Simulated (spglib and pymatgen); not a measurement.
**PrTaO$_{4}$ in P2₁/c**

```cif
data_O16Pr4Ta4
_chemical_formula_sum 'Pr4 Ta4 O16'
_space_group_name_H-M_alt 'P21/c'
_space_group_IT_number 14
_space_group_name_Hall '-P 2ybc'
_cell_length_a 7.63413
_cell_length_b 5.53051
_cell_length_c 7.75797
_cell_angle_alpha 90.000
_cell_angle_beta 100.346
_cell_angle_gamma 90.000
loop_
_atom_site_label
_atom_site_type_symbol
_atom_site_symmetry_multiplicity
_atom_site_Wyckoff_symbol
_atom_site_fract_x
_atom_site_fract_y
_atom_site_fract_z
_atom_site_occupancy
Pr1 Pr 4 e 0.34655 0.22391 0.09953 1
Ta1 Ta 4 e 0.16577 0.73203 0.30458 1
O1 O 4 e 0.66776 0.48925 0.13167 1
O2 O 4 e 0.61721 0.01508 0.16963 1
O3 O 4 e 0.16612 0.84594 0.05474 1
O4 O 4 e 0.05765 0.40986 0.20368 1
```

Decompose the zone-centre vibrations into irreducible representations and say which are IR or Raman active.

Point group 2/m, 24 atoms in the primitive cell, 72 modes. Γ = 18Ag + 18Bg + 18Au + 18Bu. Acoustic: Au + 2Bu. IR active: 17Au + 16Bu. Raman active: 18Ag + 18Bg. Silent: none. (Labels as in phonopy's character tables, standard setting.)

State what symmetry allows for the dielectric, piezoelectric and elastic tensors.


```
Property                                                                                                     Value
------------------------  ----------------------------------------------------------------------------------------
Point group                                                                                                    2/m
Centre of inversion                                                                                            yes
Chiral (Sohncke) group                                                                                          no
Spontaneous polarisation                                                                                 forbidden
Dielectric tensor                                                       4 independent; non-zero ε11, ε22, ε33, ε13
Piezoelectric tensor                                                                                      all zero
Elastic tensor            13 independent; non-zero C11, C12, C13, C15, C22, C23, C25, C33, C35, C44, C46, C55, C66
```

(Cartesian frame: b along y, a along x; Voigt indices.)

Structure: Materials Project mp-17722, relaxed with DFT. Analysis: spglib and pymatgen, 0.01 Å.
